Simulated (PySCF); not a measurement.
Gas-phase reaction: Na₂ + I₂ ⇌ Na₂I₂

Method: PySCF energies (xtb for GFN2) plus ideal-gas RRHO corrections (1 bar). † marks an energy on the PBE0/def2-TZVP geometry and frequencies; other levels use their own. MP2 and CCSD(T) freeze the core. All species are closed-shell singlets. B3LYP is the form with VWN-RPA correlation. For Na the outer core is correlated in a valence basis, which is rough. I: scalar-relativistic def2 core potential, no spin-orbit coupling. MP2 isn't extrapolated to the basis-set limit; its ΔH°(298 K) is -597.5 kJ in def2-SVP and -578.6 kJ in def2-TZVPP. CCSD(T) isn't extrapolated to the basis-set limit; its ΔH°(298 K) is -567.0 kJ in def2-SVP and -552.7 kJ in def2-TZVPP. The harmonic model lacks anharmonicity and excited electronic states, which grow with temperature; levels with a mode under 35 cm⁻¹ are left out. Soft modes under 120 cm⁻¹ make the harmonic entropy rough for Na₂I₂.

```tsv
level	ΔE electronic, kJ	ΔH°(298 K), kJ	ΔS°(298 K), J/K	ΔG°(1200 K), kJ
B3LYP/def2-TZVP†	-521	-518	-118	-383
BLYP/def2-TZVP†	-489	-487	-118	-352
CCSD(T)/def2-SVP†	-570	-567	-118	-432
GFN2-xTB	-460	-457	-99	-345
M06-2X/def2-TZVP†	-573	-570	-118	-435
MP2/def2-TZVPP†	-581	-579	-118	-443
PBE/def2-SVP	-514	-512	-118	-376
PBE/def2-TZVP†	-499	-496	-118	-361
PBE0/def2-QZVP†	-529	-526	-118	-391
r2SCAN/def2-TZVP†	-569	-566	-118	-431
```
ΔH° is lowest at MP2/def2-TZVPP† and highest at GFN2-xTB. No reference value is set beside these.
